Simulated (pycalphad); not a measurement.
CALPHAD calculation (pycalphad, COST 507 light-alloy database (1999)), 1 atm. The database dates from 1999; later assessments differ in places, in temperatures and in the compounds included. Diffusion is slow at the low end, where real alloys seldom reach equilibrium.

# Mg-5.31Li (at.%): equilibrium cooling sequence

```json
[
 {"T (K)": "911.9", "phases above": "liquid", "phases below": "hcp + liquid"},
 {"T (K)": "908.4", "phases above": "hcp + liquid", "phases below": "hcp"}
]
```

Changes were sought between steps of 25 K, so a narrower field can be missed.
